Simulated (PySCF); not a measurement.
Gas-phase reaction: 2 HPO₃ + 5 PH₂ ⇌ 4 PH₃ + 3 PO₂

Computed with PySCF and rigid-rotor harmonic-oscillator thermochemistry at 1 bar. † marks an energy on the PBE0/def2-TZVP geometry and frequencies; other levels use their own. CCSD(T) freezes the core. 6-31G* has spherical d functions here. Open shells (unrestricted): PH₂ (multiplicity 2), PO₂ (multiplicity 2); the rest are closed-shell singlets. HPO₃, PH₂: computed as isolated molecules; such fragments, hydroxides, amides, oligomers or adducts are transient or little studied in the gas. CCSD(T) isn't extrapolated to the basis-set limit; its ΔH°(298 K) is -75.6 kJ in def2-SVP and -84.1 kJ in def2-TZVPP. The harmonic model lacks anharmonicity and excited electronic states, which grow with temperature; levels with a mode under 35 cm⁻¹ are left out. Internal rotation in HPO₃ is treated as a harmonic vibration of one conformer, which makes the entropy rough.

ΔH° and ΔS° at 298 K: BLYP/def2-TZVP† -195 kJ, -18 J/K; CCSD(T)/def2-TZVPP† -84 kJ, -18 J/K; HF/6-31G* 154 kJ, -17 J/K; M06-2X/def2-TZVP† -63 kJ, -18 J/K.

Problem. With the heat capacities included, give log10 K (1 bar) at 500, 800, 1000, 1200, 1800 K from BLYP/def2-TZVP†, CCSD(T)/def2-TZVPP†, HF/6-31G*, M06-2X/def2-TZVP†.

Solution. 
```csv
T (K),BLYP/def2-TZVP†,CCSD(T)/def2-TZVPP†,HF/6-31G*,M06-2X/def2-TZVP†
500,19.3,7.7,-17.1,5.6
800,11.5,4.2,-11.3,2.9
1000,8.8,3.0,-9.4,1.9
1200,7.0,2.2,-8.2,1.3
1800,4.1,0.9,-6.1,0.3
```
